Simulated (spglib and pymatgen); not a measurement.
The cell below is in an arbitrary setting: basis, origin, orientation and order of atoms are not standard.

```
CELL_PARAMETERS angstrom
      0.84807     1.13716     3.01129
      6.67241   -12.68494     4.75088
      9.33505   -10.71765     5.09788
ATOMIC_POSITIONS crystal
  C  0.77286 0.09436 0.84291
  C  0.27286 0.09436 0.34291
  Hf 0.52446 0.76103 0.75798
  Hf 0.18792 0.76103 0.09452
  Hf 0.35779 0.42769 0.59131
  Hf 0.02125 0.42769 0.92785
  Tl 0.68952 0.42769 0.25958
  Tl 0.85619 0.76103 0.42625
```

Question: Reduce this cell to its standard setting and name the space group.

Answer: Hexagonal, point group 6/mmm, Pearson symbol hP8; the primitive cell holds 8 atoms. Sites, in one of the equivalent choices of origin:

Space group P6₃/mmc (No. 194); a = b = 3.329 Å, c = 14.728 Å, α = β = 90.00°, γ = 120.00°

| atom | site | symmetry | x | y | z |
|---|---|---|---|---|---|
| Hf | 4f | 3m. | 0.3333 | 0.6667 | 0.0817 |
| Tl | 2d | -6m2 | 0.6667 | 0.3333 | 0.2500 |
| C | 2a | -3m. | 0.0000 | 0.0000 | 0.0000 |

Structure: Materials Project mp-1078712, relaxed with DFT. (spglib and pymatgen; tolerance 0.01 Å.)
